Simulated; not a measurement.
We look at the formation energy of the neutral V_Ti in TiN (rock salt, Fm-3m). Reaction: 32 TiN (rock salt) → cell A + Ti (hcp).

Cell A: a supercell of 64 sites of TiN (rock salt, Fm-3m) with one empty Ti site amid 6 N; partly filled levels (a metallic host or states in the gap) with PBE; spin state with PBE: run without spin, k-point mesh 3×3×3.
```xyz
63
Lattice="8.4940 0.0000 0.0000 0.0000 8.4940 0.0000 0.0000 0.0000 8.4940" Properties=species:S:1:pos:R:3 pbc="T T T"
Ti     2.0698     2.0698     0.0000
N      2.1585     0.0000     0.0000
N      0.0000     2.1585     0.0000
Ti     0.0000     4.2470     0.0000
Ti     2.0698     6.4242     0.0000
N      2.1173     4.2470     0.0000
N      0.0000     6.3355     0.0000
Ti     4.2470     0.0000     0.0000
Ti     6.4242     2.0698     0.0000
N      6.3355     0.0000     0.0000
N      4.2470     2.1173     0.0000
Ti     4.2470     4.2470     0.0000
Ti     6.4242     6.4242     0.0000
N      6.3767     4.2470     0.0000
N      4.2470     6.3767     0.0000
Ti     2.0698     0.0000     2.0698
Ti     0.0000     2.0698     2.0698
N      0.0000     0.0000     2.1585
N      2.1188     2.1188     2.1188
Ti     2.1211     4.2470     2.1211
Ti     0.0000     6.4242     2.0698
N      0.0000     4.2470     2.1173
N      2.1188     6.3752     2.1188
Ti     6.4242     0.0000     2.0698
Ti     4.2470     2.1211     2.1211
N      4.2470     0.0000     2.1173
N      6.3752     2.1188     2.1188
Ti     6.3729     4.2470     2.1211
Ti     4.2470     6.3729     2.1211
N      4.2470     4.2470     2.1199
N      6.3752     6.3752     2.1188
Ti     0.0000     0.0000     4.2470
Ti     2.1211     2.1211     4.2470
N      2.1173     0.0000     4.2470
N      0.0000     2.1173     4.2470
Ti     0.0000     4.2470     4.2470
Ti     2.1211     6.3729     4.2470
N      2.1199     4.2470     4.2470
N      0.0000     6.3767     4.2470
Ti     4.2470     0.0000     4.2470
Ti     6.3729     2.1211     4.2470
N      6.3767     0.0000     4.2470
N      4.2470     2.1199     4.2470
Ti     4.2470     4.2470     4.2470
Ti     6.3729     6.3729     4.2470
N      6.3741     4.2470     4.2470
N      4.2470     6.3741     4.2470
Ti     2.0698     0.0000     6.4242
Ti     0.0000     2.0698     6.4242
N      0.0000     0.0000     6.3355
N      2.1188     2.1188     6.3752
Ti     2.1211     4.2470     6.3729
Ti     0.0000     6.4242     6.4242
N      0.0000     4.2470     6.3767
N      2.1188     6.3752     6.3752
Ti     6.4242     0.0000     6.4242
Ti     4.2470     2.1211     6.3729
N      4.2470     0.0000     6.3767
N      6.3752     2.1188     6.3752
Ti     6.3729     4.2470     6.3729
Ti     4.2470     6.3729     6.3729
N      4.2470     4.2470     6.3741
N      6.3752     6.3752     6.3752
```

Reference: Ti (hcp, P6₃/mmc), 2 atoms in the cell; spin state with PBE: run without spin, k-point mesh 24×24×14 on the run's own vectors. Conventional cell: a = b = 2.9399 Å, c = 4.6538 Å, α = β = 90.00°, γ = 120.00°.

Reference: TiN (rock salt, Fm-3m), 64 atoms in the cell, a perfect crystal on lattice vectors that match the other cells'; metallic (partly filled levels) with PBE; spin state with PBE: run without spin, k-point mesh 3×3×3 on the run's own vectors.

Computed with an electronic-structure code (plane waves, PAW), the program's default PAW set, cutoff 500 eV. The structures are at rest with PBE, within the held lattices; other levels are single points on them. Neutral cells; Fermi-Dirac smearing of at most 0.10 eV in the solids, energies taken to zero width. The lattices are those relaxed with PBE, so at other levels the solids can be strained. Larger cells are relaxed from a start prepared with the learned potential CHGNet, on a coarser mesh till forces fall under 0.03 eV/Å, which some starts already meet. A dispersion term (D3(BJ), or D4 for r2SCAN) was computed beside these levels and is taken off wherever the name lacks it. Nuclei at rest; no vibrational terms. Cells are local rest points, mostly with their start's symmetry. Values are for these cell sizes. Mesh and cell size may move defect energies by 0.1 eV or more. The value holds for the reservoirs listed; other chemical potentials shift it. Cell A has symmetry Pm-3m and got no random move, so less symmetric positions, which may lie lower, weren't tried.

### Question
Predict the value from r2SCAN.

### Answer
3.29 eV, for 32 TiN (rock salt) → cell A + Ti (hcp).

The program is a quantum-chemistry and plane-wave code.
